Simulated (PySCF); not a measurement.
Gas-phase reaction: 2 CHF + 2 C2H6 = CH3CHF2 + C4H10 (isobutane)

Energies from PySCF, thermal terms from the rigid-rotor harmonic-oscillator model, ideal gas at 1 bar. † marks an energy on the PBE0/def2-TZVP geometry and frequencies; other levels use their own. MP2 freezes the core. All species are closed-shell singlets. CHF: computed as isolated molecules; such fragments, hydroxides, amides, oligomers or adducts are transient or little studied in the gas. MP2 isn't extrapolated to the basis-set limit.

PBE/def2-SVP gives ΔH°(298 K) = -804 kJ.

What do MP2/def2-SVP†, MP2/def2-TZVPP†, PBE/def2-TZVP† give?

MP2/def2-SVP†: -821 kJ; MP2/def2-TZVPP†: -811 kJ; PBE/def2-TZVP†: -773 kJ. For scale, ΔH°(298 K) is -804 kJ at this level, -759 kJ at ωB97M-V/def2-TZVP†, and runs from -905 to -670 kJ over the 18 levels computed († marks an energy on the PBE0/def2-TZVP geometry).
